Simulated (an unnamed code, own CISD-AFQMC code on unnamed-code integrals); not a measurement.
HB, SMILES `[BH]` (excited triplet) (charge 0, multiplicity 3). This triplet is an excited state, 1.33 eV above the relaxed singlet at the level composite: frozen-core CCSD(T) with HF/cc-pV5Z and the correlation energy extrapolated as X^-3 from cc-pVQZ and cc-pV5Z, plus full CI minus CCSD(T) in cc-pVDZ // B3LYP-D3(BJ)/def2-TZVP (unnamed code).

Z-matrix (Å, degrees):
```
B
H 1 1.1920
```
Charge 0, spin multiplicity 3.

Frozen-core energies in cc-pVDZ from the unnamed code at a geometry from B3LYP-D3(BJ)/def2-TZVP; the HF reference has <S^2> = 2.00 and the T1 diagnostic is 0.017.

| level | energy (Ha) |
|---|---|
| HF | -25.11174 |
| MP2 | -25.15186 |
| CCSD | -25.16630 |

Task: Estimate the energies of CCSD(T), CCSDT, phaseless AFQMC, CISD trial (own CISD-AFQMC code on the unnamed code integrals; ±0.03 mHa) and CCSDT(Q), and give each level's difference from CCSDT(Q).

Result: 
| level | energy (Ha) | difference from CCSDT(Q) (mHa) |
|---|---|---|
| MP2 | -25.15186 | 15.60 |
| CCSD | -25.16630 | 1.16 |
| CCSD(T) | -25.16712 | 0.34 |
| CCSDT | -25.16745 | 0.01 |
| phaseless AFQMC, CISD trial (own CISD-AFQMC code on the unnamed code integrals; ±0.03 mHa) | -25.16738 | 0.08 |
| CCSDT(Q) | -25.16746 | 0.00 |
